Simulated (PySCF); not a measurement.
Gas-phase reaction: 5 CH₃SiH + 2 CH₃ ⇌ 3 CH₃SiH₃ + 2 H₃SiCCH

Method: PySCF energies plus ideal-gas RRHO corrections (1 bar). † marks an energy on the PBE0/def2-TZVP geometry and frequencies; other levels use their own. MP2 and CCSD(T) freeze the core. 6-31G* has spherical d functions here. Open shells (unrestricted): CH₃ (multiplicity 2); the rest are closed-shell singlets. CH₃SiH: computed as isolated molecules; such fragments, hydroxides, amides, oligomers or adducts are transient or little studied in the gas. MP2 isn't extrapolated to the basis-set limit; its ΔH°(298 K) is -990.7 kJ in def2-SVP and -1021.7 kJ in def2-TZVPP. CCSD(T) isn't extrapolated to the basis-set limit; its ΔH°(298 K) is -901.7 kJ in def2-SVP and -931.3 kJ in def2-TZVPP. The harmonic model lacks anharmonicity and excited electronic states, which grow with temperature; levels with a mode under 35 cm⁻¹ are left out. Internal rotation in CH₃SiH, CH₃SiH₃ is treated as a harmonic vibration of one conformer, which makes the entropy rough.

ΔH° and ΔS° at 298 K: CCSD(T)/def2-TZVPP† -931 kJ, -393 J/K; HF/6-31G* -787 kJ, -391 J/K; HF/def2-TZVP† -852 kJ, -393 J/K; M06-2X/def2-TZVP† -917 kJ, -393 J/K; MP2/def2-SVP† -991 kJ, -393 J/K.

Task: With the heat capacities included, give log10 K (1 bar) at 500, 600, 800, 1600, 2500 K from CCSD(T)/def2-TZVPP†, HF/6-31G*, HF/def2-TZVP†, M06-2X/def2-TZVP†, MP2/def2-SVP†.

Result: 
```csv
T (K),CCSD(T)/def2-TZVPP†,HF/6-31G*,HF/def2-TZVP†,M06-2X/def2-TZVP†,MP2/def2-SVP†
500,76.7,61.6,68.4,75.2,82.9
600,60.5,47.9,53.6,59.2,65.7
800,40.3,30.8,35.1,39.4,44.2
1600,10.6,5.7,8.0,10.1,12.5
2500,0.3,-3.0,-1.4,0.0,1.5
```
